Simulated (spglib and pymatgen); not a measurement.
Eu7(ClF6)2 structure problem

```yaml
crystal:
  lattice:
    - [9.97682, 0.00000, 0.00000]
    - [-4.98841, 8.64018, 0.00000]
    - [0.00000, 0.00000, 3.89007]
  atoms:
    - { symbol: Eu, position: [0.66667, 0.33333, 0.00000] }
    - { symbol: Eu, position: [0.36787, 0.92253, 0.00000] }
    - { symbol: Eu, position: [0.55467, 0.63213, 0.00000] }
    - { symbol: Eu, position: [0.07747, 0.44533, 0.00000] }
    - { symbol: Eu, position: [0.78187, 0.04553, 0.50000] }
    - { symbol: Eu, position: [0.26367, 0.21813, 0.50000] }
    - { symbol: Eu, position: [0.95447, 0.73633, 0.50000] }
    - { symbol: Cl, position: [0.00000, 0.00000, 0.00000] }
    - { symbol: Cl, position: [0.33333, 0.66667, 0.50000] }
    - { symbol: F, position: [0.82417, 0.21433, 0.00000] }
    - { symbol: F, position: [0.39017, 0.17583, 0.00000] }
    - { symbol: F, position: [0.78567, 0.60983, 0.00000] }
    - { symbol: F, position: [0.60487, 0.90333, 0.00000] }
    - { symbol: F, position: [0.29847, 0.39513, 0.00000] }
    - { symbol: F, position: [0.09667, 0.70153, 0.00000] }
    - { symbol: F, position: [0.05447, 0.28533, 0.50000] }
    - { symbol: F, position: [0.23087, 0.94553, 0.50000] }
    - { symbol: F, position: [0.71467, 0.76913, 0.50000] }
    - { symbol: F, position: [0.57127, 0.11773, 0.50000] }
    - { symbol: F, position: [0.54647, 0.42873, 0.50000] }
    - { symbol: F, position: [0.88227, 0.45353, 0.50000] }
```

Question: Write the same structure as an XYZ file.

Answer: 
```xyz
21
Lattice="9.9768 0.0000 0.0000 -4.9884 8.6402 0.0000 0.0000 0.0000 3.8901" Properties=species:S:1:pos:R:3 pbc="T T T"
Eu     4.9884     2.8801     0.0000
Eu    -0.9318     7.9709     0.0000
Eu     2.3805     5.4617     0.0000
Eu    -1.4486     3.8478     0.0000
Eu     7.5734     0.3934     1.9450
Eu     1.5424     1.8847     1.9450
Eu     5.8494     6.3621     1.9450
Cl     0.0000     0.0000     0.0000
Cl     0.0000     5.7601     1.9450
F      7.1534     1.8519     0.0000
F      3.0155     1.5192     0.0000
F      4.7964     5.2691     0.0000
F      1.5285     7.8050     0.0000
F      1.0067     3.4140     0.0000
F     -2.5351     6.0614     0.0000
F     -0.8800     2.4653     1.9450
F     -2.4134     8.1696     1.9450
F      3.2933     6.6455     1.9450
F      5.1121     1.0172     1.9450
F      3.3133     3.7043     1.9450
F      6.5398     3.9186     1.9450
```

The structure is the DFT-relaxed one (GGA, GGA+U or r2SCAN) of Materials Project entry mp-1190780. Analysis: spglib and pymatgen, 0.01 Å.
